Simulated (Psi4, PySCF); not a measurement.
RKS-B3LYP/6-31G* against SAPT0 for weakly bound pairs: interaction energy at the lowest point of the other level's approach curve.

Values in kJ/mol, from Psi4 and PySCF. Where two bases are given, the first is that of RKS-B3LYP/6-31G*. SAPT0 is a level with its own limits. RKS-B3LYP/6-31G* carries no counterpoise correction, SAPT0 does. The orientations were chosen at GFN2-xTB, which favours that level's own wells.

| system | basis | RKS-B3LYP/6-31G* | SAPT0 | RKS-B3LYP/6-31G* − SAPT0 |
|---|---|---|---|---|
| CC#N.S=C=S singlet | 6-31G* / jun-cc-pVDZ | -0.4 | -5.6 | 5.2 |
| O[Si](O)(O)O.[CH3][Al]([CH3])[CH3] singlet | 6-31G* / jun-cc-pVDZ | -42.9 | -46.9 | 4.0 |
| FB(F)F.FC(F)F singlet | 6-31G* / jun-cc-pVDZ | -13.1 | -5.6 | -7.5 |
| CO.O=C=O singlet | 6-31G* / jun-cc-pVDZ | -9.4 | -8.1 | -1.3 |
| CC.FF singlet | 6-31G* / jun-cc-pVDZ | -2.8 | -0.7 | -2.1 |
| CCl.Cl singlet | 6-31G* / jun-cc-pVDZ | -9.9 | -10.4 | 0.5 |
| O=CO.S=C=S singlet | 6-31G* / jun-cc-pVDZ | -5.6 | -6.5 | 0.9 |
| Cl.Fc1c(F)c(F)c(F)c(F)c1F singlet | 6-31G* / jun-cc-pVDZ | 0.3 | -6.1 | 6.4 |
| C=O.O=S=O singlet | 6-31G* / jun-cc-pVDZ | -18.2 | -19.8 | 1.7 |
| C.CC#N singlet | 6-31G* / jun-cc-pVDZ | -1.6 | -2.6 | 1.0 |
| BrBr.FB(F)F singlet | 6-31G* / jun-cc-pVDZ | -0.5 | -0.9 | 0.4 |
| c1ccsc1.c1ccsc1 singlet | 6-31G* / jun-cc-pVDZ | 4.4 | -9.3 | 13.7 |
| CC.ClB(Cl)Cl singlet | 6-31G* / jun-cc-pVDZ | 1.6 | -3.5 | 5.1 |

The mean difference from SAPT0 is 2.2 kJ/mol (median 1.0) and the mean absolute one 3.8 kJ/mol (median 2.1); RKS-B3LYP/6-31G* lies above in 10 and below in 3 of 13 cases. It is closest for BrBr.FB(F)F singlet (0.4), CCl.Cl singlet (0.5), O=CO.S=C=S singlet (0.9) and furthest off for c1ccsc1.c1ccsc1 singlet (13.7), FB(F)F.FC(F)F singlet (-7.5), Cl.Fc1c(F)c(F)c(F)c(F)c1F singlet (6.4).
